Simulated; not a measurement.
Worked example: self-consistent single point of MgF2 (Cmm2, 6 atoms in the cell) in the unnamed code.

Method of the run: PBE, PAW files (plane waves; the unnamed code).

The change in words: lattice scaled by 0.98; basis.ecutwfc: 30.9 Ry → 61.7 Ry. Reference geometry:
```
MgF2
1.0
    4.59690     0.00000     0.00000
    0.00000     4.59690     0.00000
    0.00000     0.00000     3.03475
Mg F
2 4
Direct
  0.00000   0.00000   0.01648
  0.50000   0.50000   0.50000
  0.30300   0.30300   0.00000
  0.80300   0.19700   0.50000
  0.19700   0.80300   0.50000
  0.69700   0.69700   0.00000
```

Reference input (self-consistent single point, DFT, PBE, plane waves, PAW files): basis.ecutwfc = 30.9 Ry; kpoints.mp_grid.grid = 5 5 7; hamiltonian.xc = pbe; hamiltonian.pseudopotentials = {kind: paw} (the program's default PAW files); scf.occupations.method = fermi_dirac; scf.occupations.width = 0.0037 Ry. This run's input differs from it in these lines:

Input for the unnamed code:
```diff
@@ -3,5 +3,5 @@
   lattice:
-    - [4.596900, 0.000000, 0.000000]
-    - [0.000000, 4.596900, 0.000000]
-    - [0.000000, 0.000000, 3.034750]
+    - [4.504962, 0.000000, 0.000000]
+    - [0.000000, 4.504962, 0.000000]
+    - [0.000000, 0.000000, 2.974055]
   atoms:
@@ -14,3 +14,3 @@
 basis:
-  ecutwfc: 30.9 Ry
+  ecutwfc: 61.7 Ry
 kpoints:
```

Log, with long lists cut:

```
SCF iter   1: F=—  HF=-7092.443294 eV  |F-HF|=—  |Δ(HF+E_count)|=         —  Δρ=1.10e-1  dr2=5.05e0  ethr=3.10e-3  ⟨swp⟩=6.1  Hψ=5232  notcnv=0
all-band conjugate gradients solve this SCF's bands
preconditioner: auto → Resta (q_TF=auto, 2.626 Å⁻¹)
SCF iter   2: F=—  HF=-7091.043798 eV  |F-HF|=—  |Δ(HF+E_count)|=    1.40e0  Δρ=4.97e-2  dr2=1.32e0  ethr=3.10e-3  ⟨swp⟩=3.0  Hψ=2469  notcnv=0  defer=68
   [... lines left out ...]
SCF iter   6: F=—  HF=-7090.780219 eV  |F-HF|=—  |Δ(HF+E_count)|=   8.66e-4  Δρ=1.86e-4  dr2=1.29e-5  ethr=1.25e-6  ⟨swp⟩=2.0  Hψ=1959  notcnv=0  defer=63
SCF iter   7: F=—  HF=-7090.780204 eV  |F-HF|=—  |Δ(HF+E_count)|=   1.48e-5  Δρ=9.47e-5  dr2=2.36e-6  ethr=2.70e-8  ⟨swp⟩=2.1  Hψ=1932  notcnv=0  defer=61
SCF iter   8: F=—  HF=-7090.780204 eV  |F-HF|=—  |Δ(HF+E_count)|=   4.65e-7  Δρ=3.90e-5  dr2=4.14e-7  ethr=4.93e-9  ⟨swp⟩=2.0  Hψ=1883  notcnv=0  defer=61
SCF iter   9: F=-7090.780204 eV  HF=-7090.780204 eV  |F-HF|=2.20e-8  |Δ(HF+E_count)|=   1.26e-7  Δρ=5.78e-6  dr2=1.38e-8  ethr=2.08e-10  ⟨swp⟩=11.6  Hψ=5457  notcnv=0
SCF 1 converged in 9 iterations: F = -7090.780204 eV  dr2 = 1.38e-8
Free energy (F): -7090.780204 eV
Internal energy: -7090.780204 eV  (E = F + TS)
E sigma→0 (E₀):  -7090.780204 eV
Fermi energy:    7.056701 eV
--- Forces (eV/Å), atoms counted from 1 ---
  atom   1  Mg    -0.00000000    -0.00000000    -0.62845885
  atom   2  Mg     0.00000000    -0.00000000     0.01494609
  atom   3  F     -0.11308105    -0.11308105     0.00252672
  atom   4  F     -0.13558536     0.13558536     0.30422567
  atom   5  F      0.13558536    -0.13558536     0.30422567
  atom   6  F      0.11308105     0.11308105     0.00252672
--- Stress (GPa, compression-positive) ---
       14.586134      -0.143983       0.000000
       -0.143983      14.586134       0.000000
        0.000000       0.000000      16.367493
  P = ⅓ Tr σ = 15.1799 GPa (151.799 kbar)
  The stress holds the Pulay correction. Without it, at fixed plane waves, as pw.x and ABINIT print it: P = 15.1478 GPa
```

The run converged in 9 iterations. Against the reference run the free energy rises by 39.6 meV/atom, the pressure goes from 6.85 to 15.18 GPa, the largest force goes from 0.503 to 0.628 eV/Å and the gap on the mesh goes from 7.260 to 7.698 eV.

The starting cell has typed, rounded lattice constants, without a prior relaxation at this level. Its lattice was rescaled by up to half a per cent. One atom was moved a little off its site on purpose. For this run, on top of that: lattice scaled by 0.98. The unnamed code's pressure includes its estimate of the finite-basis (Pulay) stress.
